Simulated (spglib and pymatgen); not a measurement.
## MoWS₄: one structure

A powder of MoWS₄ is trigonal.

Simulated powder pattern, Ag Kα, λ = 0.560885 Å (kinematic, ideal powder, no thermal factors, no anomalous dispersion; the 18 strongest lines at most, above 1 %, up to 2θ = 30°):

```tsv
2θ (°)	I/Imax (%)
2.77	19
4.62	100
5.54	27
11.68	20
11.83	13
12.01	21
12.57	16
12.94	9.5
13.36	8.7
13.84	58
14.35	7.8
16.79	34
17.47	14
20.30	17
20.83	15
24.65	11
26.46	8.9
28.28	10
```

Question: Assign Miller indices and find the cell.

Answer: Centring P, a = b = 3.183 Å, c = 34.811 Å, α = β = 90.00°, γ = 120.00°. Lines: 2.77° (0003), 4.62° (0005), 5.54° (0006), 11.68° (1 0 -1 0), 11.83° (0 1 -1 2)+(1 0 -1 2), 12.01° (1 0 -1 3)+(0 1 -1 3), 12.57° (1 0 -1 5)+(0 1 -1 5), 12.94° (0 1 -1 6)+(1 0 -1 6), 13.36° (0 1 -1 7)+(1 0 -1 7), 13.84° (1 0 -1 8)+(0 1 -1 8), 14.35° (1 0 -1 9)+(0 1 -1 9), 16.79° (0 1 -1 13)+(1 0 -1 13), 17.47° (1 0 -1 14)+(0 1 -1 14), 20.30° (1 1 -2 0), 20.83° (1 1 -2 5), 24.65° (0 2 -2 8)+(2 0 -2 8), 26.46° (2 0 -2 13)+(0 2 -2 13), 28.28° (1 1 -2 21). The structure behind the pattern has space group P3m1 (No. 156); the lines alone need not fix it.

Coordinates from mp-1027647 of the Materials Project (computed, not measured). Analysis: spglib and pymatgen, 0.01 Å.
